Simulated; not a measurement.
Br3Si, SMILES Br[Si](Br)Br, multiplicity 2.

Coordinates come from a PBE0-D3(BJ)/def2-SVP optimisation. The isomer is the one that the SMILES or the coordinates give; other isomers of the formula were not compared.

Two levels are set side by side: PBE/def2-TZVPD and PBE0/def2-TZVPD. Energy differences of separate SCF runs at the same geometry; the states with an electron removed or added have multiplicity 1 and 1. Differences are taken from unrounded values.

```csv
quantity,PBE
vertical ionisation energy (eV),8.53
vertical electron affinity (eV),2.13
```

Problem. These are the PBE values. What does PBE0 give? (An estimate is asked for; the answer gives what the named calculation found.)

Solution. 
```tsv
quantity	PBE0	PBE minus PBE0
vertical ionisation energy (eV)	8.83	-0.29
vertical electron affinity (eV)	2.14	-0.01
```
